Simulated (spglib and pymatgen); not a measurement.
**KSrB(PO$_{4}$)$_{2}$: a form to analyse**

Space group Cc (No. 9); a = 10.076 Å, b = 10.044 Å, c = 8.724 Å, α = γ = 90.00°, β = 123.08°

```tsv
atom	site	symmetry	x	y	z
K	4a	1	0.0518	0.5712	0.2413
Sr	4a	1	0.4546	0.6850	0.2632
B	4a	1	0.1261	0.1402	0.0013
P	4a	1	0.3033	0.3317	0.2605
P	4a	1	0.1962	0.0778	0.7378
O	4a	1	0.2041	0.3053	0.3410
O	4a	1	0.2987	0.4754	0.2029
O	4a	1	0.3741	0.0779	0.8240
O	4a	1	0.1176	0.2012	0.6195
O	4a	1	0.4788	0.2812	0.4029
O	4a	1	0.2573	0.2350	0.0944
O	4a	1	0.1536	0.0539	0.8862
O	4a	1	0.1089	0.0533	0.1250
```

Primitive lattice vectors (Å):
```
 5.0381  -5.0218   0.0000
 5.0381   5.0218   0.0000
-4.7610   0.0000   7.3103
```

**Question.** Compute the reciprocal basis b1, b2, b3 (a_i·b_j = 2π δ_ij).

**Answer.** rows in 1/Å:
```
 0.6236  -0.6256   0.4061
 0.6236   0.6256   0.4061
 0.0000   0.0000   0.8595
```

Zone volume 0.6706 Å⁻³.

**Question.** How many irreducible k-points remain of a Γ-centred 6×6×6 mesh, with time reversal?

**Answer.** 68 of 216.

Coordinates from mp-1223450 of the Materials Project (computed, not measured). Worked out with spglib and pymatgen to 0.01 Å.
